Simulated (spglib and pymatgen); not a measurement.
Film: YGa2Ni, Cmcm (No. 63), a = 4.0631 Å, b = 10.1702 Å, c = 6.6185 Å, α = β = γ = 90.00°.

Substrate: GaN, P6₃mc (No. 186), a = b = 3.1889 Å, c = 5.1924 Å, α = β = 90.00°, γ = 120.00°; face (110).

Question: Find a small coincidence cell for low-index faces of YGa2Ni on GaN (110), and its misfit.

Answer: Several could match; the one computed here: lattice matching after Zur and McGill, cells up to 250 Å², about 3 % in length and 1 % in angle, strain as put on the film; geometry alone, chemistry at the interface ignored.

```
film face  film meshes  substrate meshes  area (Å²)  side 1 (Å)  side 2 (Å)  angle (°)  strain 1 (%)  strain 2 (%)
---------  -----------  ----------------  ---------  ----------  ----------  ---------  ------------  ------------
(100)             none                 –          –           –           –          –             –             –
(010)             none                 –          –           –           –          –             –             –
(001)                7                 5      143.4        5.52       25.96       90.0          +0.9          -1.7
(110)                4                 5      143.4        5.52       25.96       90.0          +0.9          -1.9
```

GaN: Coordinates from mp-804 of the Materials Project (computed, not measured).

Structure: Materials Project mp-11444, relaxed with DFT. Worked out with spglib and pymatgen to 0.01 Å.
